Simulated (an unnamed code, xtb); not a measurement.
One start, two levels: Zn2(CH3)2, start arrangement: trans-bent.

```xyz
10

Zn    -0.3770    -0.7992    -0.8412
Zn     0.3770     0.7992     0.8412
C     -0.5920    -2.7149    -0.3606
H     -0.9339    -3.2739    -1.2322
H      0.3675    -3.1174    -0.0262
H     -1.3283    -2.8097     0.4416
C      0.5920     2.7149     0.3606
H      0.9339     3.2739     1.2322
H      1.3283     2.8097    -0.4416
H     -0.3675     3.1174     0.0262
```
Charge 0, spin multiplicity 1.

With GFN2-xTB in xtb the first stationary point (very flat minimum (lowest mode 9 cm⁻¹; its symmetry is not resolved)) lies 51.4 kJ/mol below the start; the network of the start is kept, and the end is three-dimensional, 9 bonds (2 C with 4 neighbours, 2 Zn with 2 neighbours); point group D3d.

Task: What does PBE0-D3(BJ)/def2-TZVP, restricted as run in the unnamed code give from the same start?

Result: The same connectivity: the first stationary point (very flat minimum (lowest mode 1 cm⁻¹; its symmetry is not resolved)) lies 162.5 kJ/mol below the start; the network of the start is kept, and the end is three-dimensional, 9 bonds (2 C with 4 neighbours, 2 Zn with 2 neighbours); point group D3d.
Distances (Å): Zn1–Zn2 2.436, Zn1–C3 1.969, Zn2–C7 1.969, C3–H4 1.094, C3–H5 1.094, C3–H6 1.094, C7–H8 1.094, C7–H9 1.094, C7–H10 1.094; angles (°): Zn2–Zn1–C3 180.0, Zn1–Zn2–C7 180.0, Zn1–C3–H4 111.1, Zn1–C3–H5 111.1, Zn1–C3–H6 111.1, H4–C3–H5 107.8, H4–C3–H6 107.8, H5–C3–H6 107.8, Zn2–C7–H8 111.1, Zn2–C7–H9 111.1, Zn2–C7–H10 111.1, H8–C7–H9 107.8, H8–C7–H10 107.8, H9–C7–H10 107.8.  Bonds are judged by distance (1.2 times the sum of covalent radii, 1.32 for bridging hydrogen, 1.5 where pieces are held stiffly; atoms across a flat four-ring of two O, N, S or halogen bridges, and doubly bridged s-block atoms, are not joined).
